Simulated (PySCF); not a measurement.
Gas-phase reaction: SiF₂ + 3 ClF → SiCl₃F + 4 F

Energies from PySCF (xtb for GFN2), thermal terms from the rigid-rotor harmonic-oscillator model, ideal gas at 1 bar. † marks an energy on the PBE0/def2-TZVP geometry and frequencies; other levels use their own. MP2 and CCSD(T) freeze the core. 6-31G* has spherical d functions here. Open shells (unrestricted): F (multiplicity 2, electronic degeneracy 6); the rest are closed-shell singlets. GFN2 has no spin-polarisation term. Spin-orbit splitting is ignored; it lowers the true energy and changes the entropy of F. B3LYP is the form with VWN-RPA correlation. MP2 isn't extrapolated to the basis-set limit; its ΔH°(298 K) is 106.2 kJ in def2-SVP and 207.3 kJ in def2-TZVPP. CCSD(T) isn't extrapolated to the basis-set limit; its ΔH°(298 K) is 79.0 kJ in def2-SVP and 172.2 kJ in def2-TZVPP. The harmonic model lacks anharmonicity and excited electronic states, which grow with temperature; levels with a mode under 35 cm⁻¹ are left out.

```
level               ΔE electronic, kJ  ΔH°(298 K), kJ  ΔS°(298 K), J/K  ΔG°(2000 K), kJ
------------------  -----------------  --------------  ---------------  ---------------
B3LYP/6-31G*                      236             237               62               60
BLYP/def2-TZVP†                   358             358               64              177
CCSD(T)/def2-SVP†                  78              79               64             -103
GFN2-xTB                          420             422               71              228
HF/6-31G*                        -366            -367               62             -547
MP2/def2-SVP†                     105             106               64              -75
MP2/def2-TZVPP†                   206             207               64               26
r2SCAN/def2-TZVP†                 179             180               64               -2
LDA/def2-TZVP†                    544             545               64              363
ωB97M-V/def2-TZVP†                223             224               64               43
ωB97X-V/def2-TZVP†                202             203               64               21
```
ΔH° is lowest at HF/6-31G* and highest at LDA/def2-TZVP†. No reference value is set beside these.
